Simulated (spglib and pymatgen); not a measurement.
Simulated powder pattern, Cu Kα1, λ = 1.54056 Å (kinematic, ideal powder, no thermal factors, no anomalous dispersion; the 14 strongest lines at most, above 1 %, up to 2θ = 90°):

```json
[
 {"2θ (°)": "9.30", "I/Imax (%)": "19"},
 {"2θ (°)": "11.67", "I/Imax (%)": "17"},
 {"2θ (°)": "11.80", "I/Imax (%)": "25"},
 {"2θ (°)": "17.18", "I/Imax (%)": "18"},
 {"2θ (°)": "30.47", "I/Imax (%)": "18"},
 {"2θ (°)": "31.87", "I/Imax (%)": "11"},
 {"2θ (°)": "32.20", "I/Imax (%)": "100"},
 {"2θ (°)": "36.12", "I/Imax (%)": "12"},
 {"2θ (°)": "36.32", "I/Imax (%)": "17"},
 {"2θ (°)": "37.64", "I/Imax (%)": "37"},
 {"2θ (°)": "40.51", "I/Imax (%)": "20"},
 {"2θ (°)": "50.22", "I/Imax (%)": "12"},
 {"2θ (°)": "51.34", "I/Imax (%)": "19"},
 {"2θ (°)": "51.36", "I/Imax (%)": "16"}
]
```

Task: To which candidate does the pattern belong?
A. Sc7Cl10, C2/m (No. 12), a = 18.9979 Å, b = 3.5562 Å, c = 12.3709 Å, α = γ = 90.00°, β = 90.64°
B. Sc3As2, Pnma (No. 62), a = 7.1570 Å, b = 3.8830 Å, c = 14.7870 Å, α = β = γ = 90.00°
C. Sc2Te3, P-1 (No. 2), a = 7.1890 Å, b = 7.1898 Å, c = 13.8479 Å, α = 94.93°, β = 94.99°, γ = 119.99°
D. GeCl4, P2₁/c (No. 14), a = 9.8723 Å, b = 6.5575 Å, c = 9.9798 Å, α = γ = 90.00°, β = 103.31°

Result: A, Sc7Cl10, C2/m (No. 12), a = 18.9979 Å, b = 3.5562 Å, c = 12.3709 Å, α = γ = 90.00°, β = 90.64°

Other candidates: Sc2Te3, DFT-relaxed, Materials Project mp-685069; Sc3As2, DFT-relaxed, Materials Project mp-1188926; GeCl4, DFT-relaxed, Materials Project mp-30086.

Structure: Materials Project mp-27513, relaxed with DFT. By spglib and pymatgen, symprec 0.01 Å.
